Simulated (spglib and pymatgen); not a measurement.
Space group Pm-3m (No. 221); a = b = c = 3.2097 Å, α = β = γ = 90.00°

```csv
atom,site,symmetry,x,y,z
In,1a,m-3m,0.0000,0.0000,0.0000
Rh,1b,m-3m,0.5000,0.5000,0.5000
```

Question: What layers does a cut along (111) meet, and what is the surface unit cell?

Answer: Surface mesh 4.539 Å × 4.539 Å, angle 120.0°, area 17.84 Å². The stacking repeats (up to a lateral shift) every 1.853 Å. Layers (atoms within 0.1 Å grouped), per mesh:

```json
[
 {"layer": "1", "height (Å)": "0.00", "atoms": "In", "gap to next (Å)": "0.93"},
 {"layer": "2", "height (Å)": "0.93", "atoms": "Rh", "gap to next (Å)": "0.93"}
]
```

Coordinates from mp-899 of the Materials Project (computed, not measured). By spglib and pymatgen, symprec 0.01 Å.
